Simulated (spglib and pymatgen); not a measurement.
Total pair distribution g(r) of the ideal crystal, all pairs weighted alike, broadened by a Gaussian of σ = 0.08 Å:

```
r (Å) | g(r)
      1.7 |  0.00
      1.8 | # 0.07
      1.9 | ######### 0.97
      2.0 | ############################## 3.23
      2.1 | ############################ 3.03
      2.2 | ######## 0.87
      2.3 | ### 0.37
      2.4 | ################## 1.89
      2.5 | ########################### 2.88
      2.6 | ########### 1.19
      2.7 | ## 0.24
      2.8 | ### 0.33
      2.9 | #### 0.44
      3.0 | ######### 0.92
      3.1 | ########## 1.03
      3.2 | ####### 0.75
      3.3 | #### 0.42
      3.4 | ##### 0.59
      3.5 | ########## 1.06
      3.6 | ######## 0.90
      3.7 | ########## 1.05
      3.8 | ############### 1.58
      3.9 | ############### 1.59
      4.0 | ####### 0.74
      4.1 | ###### 0.64
      4.2 | ############ 1.29
      4.3 | ############### 1.63
      4.4 | ######## 0.89
      4.5 | #### 0.45
      4.6 | ###### 0.66
      4.7 | ###### 0.66
      4.8 | ########## 1.08
      4.9 | ############## 1.48
      5.0 | ########### 1.14
      5.1 | ########## 1.08
      5.2 | ######### 1.01
      5.3 | ###### 0.65
      5.4 | ######### 0.93
      5.5 | ######### 1.00
      5.6 | ######## 0.85
      5.7 | ####### 0.76
      5.8 | ####### 0.72
      5.9 | ############## 1.54
      6.0 | ################# 1.85
```

Problem. Pick the candidate that matches the pair distribution.
A) Ce2Co3Si5, Ibam (No. 72), a = 9.6534 Å, b = 11.2848 Å, c = 5.6290 Å, α = β = γ = 90.00°
B) Ce(Co2B)6, R-3m, hexagonal axes (No. 166), a = b = 9.3909 Å, c = 7.3408 Å, α = β = 90.00°, γ = 120.00°
C) Er3Co11B4, P6/mmm (No. 191), a = b = 4.9976 Å, c = 9.7431 Å, α = β = 90.00°, γ = 120.00°
D) Ce3CoGe2, Pnma (No. 62), a = 11.7864 Å, b = 4.1711 Å, c = 11.3386 Å, α = β = γ = 90.00°

Solution. B, Ce(Co2B)6, R-3m, hexagonal axes (No. 166), a = b = 9.3909 Å, c = 7.3408 Å, α = β = 90.00°, γ = 120.00°

Other candidates: Ce2Co3Si5, DFT-relaxed, Materials Project mp-1189037; Er3Co11B4, DFT-relaxed, Materials Project mp-1181434; Ce3CoGe2, DFT-relaxed, Materials Project mp-1214556.

The structure is the DFT-relaxed one (GGA, GGA+U or r2SCAN) of Materials Project entry mp-1205398. Worked out with spglib and pymatgen to 0.01 Å.
